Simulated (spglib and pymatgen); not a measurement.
```
CELL_PARAMETERS angstrom
      6.06884     0.00000     0.00000
      0.00000    11.73624     0.00000
      0.00000     0.00000     3.65599
ATOMIC_POSITIONS crystal
  Gd 0.62626 0.34982 0.00000
  Gd 0.37374 0.65018 0.00000
  Gd 0.12626 0.15018 0.00000
  Gd 0.87374 0.84982 0.00000
  B  0.78538 0.18592 0.50000
  B  0.21462 0.81408 0.50000
  B  0.28538 0.31408 0.50000
  B  0.71462 0.68592 0.50000
  B  0.86580 0.03232 0.50000
  B  0.13420 0.96768 0.50000
  B  0.36580 0.46768 0.50000
  B  0.63420 0.53232 0.50000
  B  0.88590 0.45283 0.50000
  B  0.11410 0.54717 0.50000
  B  0.38590 0.04717 0.50000
  B  0.61410 0.95283 0.50000
  B  0.97566 0.30728 0.50000
  B  0.02434 0.69272 0.50000
  B  0.47566 0.19272 0.50000
  B  0.52434 0.80728 0.50000
  Mo 0.62889 0.08331 0.00000
  Mo 0.37111 0.91669 0.00000
  Mo 0.12889 0.41669 0.00000
  Mo 0.87111 0.58331 0.00000
```

Q: Give it as an XYZ file.

A: 
```xyz
24
Lattice="6.0688 0.0000 0.0000 0.0000 11.7362 0.0000 0.0000 0.0000 3.6560" Properties=species:S:1:pos:R:3 pbc="T T T"
Gd     3.8007     4.1056     0.0000
Gd     2.2682     7.6307     0.0000
Gd     0.7663     1.7625     0.0000
Gd     5.3026     9.9737     0.0000
B      4.7663     2.1820     1.8280
B      1.3025     9.5542     1.8280
B      1.7319     3.6861     1.8280
B      4.3369     8.0501     1.8280
B      5.2544     0.3793     1.8280
B      0.8144    11.3569     1.8280
B      2.2200     5.4888     1.8280
B      3.8489     6.2474     1.8280
B      5.3764     5.3145     1.8280
B      0.6925     6.4217     1.8280
B      2.3420     0.5536     1.8280
B      3.7269    11.1826     1.8280
B      5.9211     3.6063     1.8280
B      0.1477     8.1299     1.8280
B      2.8867     2.2618     1.8280
B      3.1821     9.4744     1.8280
Mo     3.8166     0.9777     0.0000
Mo     2.2522    10.7585     0.0000
Mo     0.7822     4.8904     0.0000
Mo     5.2866     6.8459     0.0000
```

The structure is the DFT-relaxed one (GGA, GGA+U or r2SCAN) of Materials Project entry mp-1190272. By spglib and pymatgen, symprec 0.01 Å.
